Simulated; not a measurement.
Input:

Input for the program:
```yaml
crystal:
  periodic: [false, false, false]
  atoms:
    - {symbol: Si, position_ang: [-1.06488950, -0.03008857, 0.17411928]}
    - {symbol: Si, position_ang: [1.06488950, 0.03008857, -0.17411928]}
    - {symbol: H, position_ang: [-1.88454236, 1.15411193, -0.15952218]}
    - {symbol: H, position_ang: [-1.79365722, -1.30036191, -0.02782494]}
    - {symbol: H, position_ang: [1.88454236, -1.15411193, 0.15952218]}
    - {symbol: H, position_ang: [1.79365722, 1.30036191, 0.02782494]}
basis:
  gaussian:
    orbitals: def2-TZVP
hamiltonian:
  xc: {name: PBE0}
relax: {f_tol: 0.003, max_steps: 100}
```

### Question
What final total energy does it print?

### Answer
-581.08366 Eh (PBE0/def2-TZVP). The basis has 98 functions.
